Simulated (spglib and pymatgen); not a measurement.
LuIr is modelled in the cubic space group Pm-3m (No. 221), the CsCl type structure, Pearson symbol cP2. Cell: a = b = c = 3.3285 Å, α = β = γ = 90.00°. Lu on 1b is surrounded by 8 Ir at 2.883 Å and 6 Lu at 3.328 Å. Ir on 1a is coordinated by 8 Lu at 2.883 Å and 6 Ir at 3.328 Å. (Neighbours: up to the widest gap in distance over summed covalent radii, below 1.35, at either atom.)

Which lines does a powder of this crystal give with Co Kα radiation (λ = 1.79026 Å)?

Simulated powder pattern, Co Kα, λ = 1.79026 Å (kinematic, ideal powder, no thermal factors, no anomalous dispersion; the 30 strongest lines at most, above 1 %, up to 2θ = 90°):

```json
[
 {"2θ (°)": "44.71", "I/Imax (%)": "100", "hkl": "(110)"},
 {"2θ (°)": "65.08", "I/Imax (%)": "17", "hkl": "(200)"},
 {"2θ (°)": "82.41", "I/Imax (%)": "38", "hkl": "(211)"}
]
```

Coordinates from mp-1529 of the Materials Project (computed, not measured). Worked out with spglib and pymatgen to 0.01 Å.
